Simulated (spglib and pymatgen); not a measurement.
```cif
data_Gd8Ge16Nb12
_chemical_formula_sum 'Gd8 Nb12 Ge16'
_space_group_name_H-M_alt 'P 1'
_space_group_IT_number 1
_cell_length_a 7.03286
_cell_length_b 13.60672
_cell_length_c 7.22415
_cell_angle_alpha 90.000
_cell_angle_beta 90.000
_cell_angle_gamma 90.000
loop_
_space_group_symop_operation_xyz
  'x, y, z'
loop_
_atom_site_label
_atom_site_type_symbol
_atom_site_fract_x
_atom_site_fract_y
_atom_site_fract_z
_atom_site_occupancy
Gd1 Gd 0.49812 0.90469 0.32692 1
Gd2 Gd 0.50188 0.09531 0.67308 1
Gd3 Gd 0.00188 0.09531 0.82692 1
Gd4 Gd 0.99812 0.90469 0.17308 1
Gd5 Gd 0.99812 0.59531 0.17308 1
Gd6 Gd 0.00188 0.40469 0.82692 1
Gd7 Gd 0.50188 0.40469 0.67308 1
Gd8 Gd 0.49812 0.59531 0.32692 1
Nb1 Nb 0.66403 0.25000 0.01341 1
Nb2 Nb 0.33597 0.75000 0.98659 1
Nb3 Nb 0.83597 0.75000 0.51341 1
Nb4 Nb 0.16403 0.25000 0.48659 1
Nb5 Nb 0.83985 0.37295 0.32799 1
Nb6 Nb 0.16015 0.62705 0.67201 1
Nb7 Nb 0.66015 0.62705 0.82799 1
Nb8 Nb 0.33985 0.37295 0.17201 1
Nb9 Nb 0.33985 0.12705 0.17201 1
Nb10 Nb 0.66015 0.87295 0.82799 1
Nb11 Nb 0.16015 0.87295 0.67201 1
Nb12 Nb 0.83985 0.12705 0.32799 1
Ge1 Ge 0.80453 0.25000 0.63370 1
Ge2 Ge 0.19547 0.75000 0.36630 1
Ge3 Ge 0.69547 0.75000 0.13370 1
Ge4 Ge 0.30453 0.25000 0.86630 1
Ge5 Ge 0.53959 0.25000 0.37747 1
Ge6 Ge 0.46041 0.75000 0.62253 1
Ge7 Ge 0.96041 0.75000 0.87747 1
Ge8 Ge 0.03959 0.25000 0.12253 1
Ge9 Ge 0.67185 0.45784 0.03984 1
Ge10 Ge 0.32815 0.54216 0.96016 1
Ge11 Ge 0.82815 0.54216 0.53984 1
Ge12 Ge 0.17185 0.45784 0.46016 1
Ge13 Ge 0.17185 0.04216 0.46016 1
Ge14 Ge 0.82815 0.95784 0.53984 1
Ge15 Ge 0.32815 0.95784 0.96016 1
Ge16 Ge 0.67185 0.04216 0.03984 1
```

Q: What is the symmetry of this crystal? Give space group, standard cell and sites.

A: Orthorhombic, point group mmm, Pearson symbol oP36; the primitive cell holds 36 atoms. Sites, in one of the equivalent choices of origin:

Space group Pnma (No. 62); a = 7.0329 Å, b = 13.6067 Å, c = 7.2241 Å, α = 90.00°, β = 90.00°, γ = 90.00°

| atom | site | symmetry | x | y | z |
|---|---|---|---|---|---|
| Gd | 8d | 1 | 0.0019 | 0.0953 | 0.8269 |
| Nb | 4c | .m. | 0.1640 | 0.2500 | 0.4866 |
| Nb | 8d | 1 | 0.3398 | 0.1271 | 0.1720 |
| Ge | 4c | .m. | 0.1955 | 0.7500 | 0.3663 |
| Ge | 4c | .m. | 0.0396 | 0.2500 | 0.1225 |
| Ge | 8d | 1 | 0.1719 | 0.0422 | 0.4602 |

The structure is the DFT-relaxed one (GGA, GGA+U or r2SCAN) of Materials Project entry mp-1196603. Analysis: spglib and pymatgen, 0.01 Å.
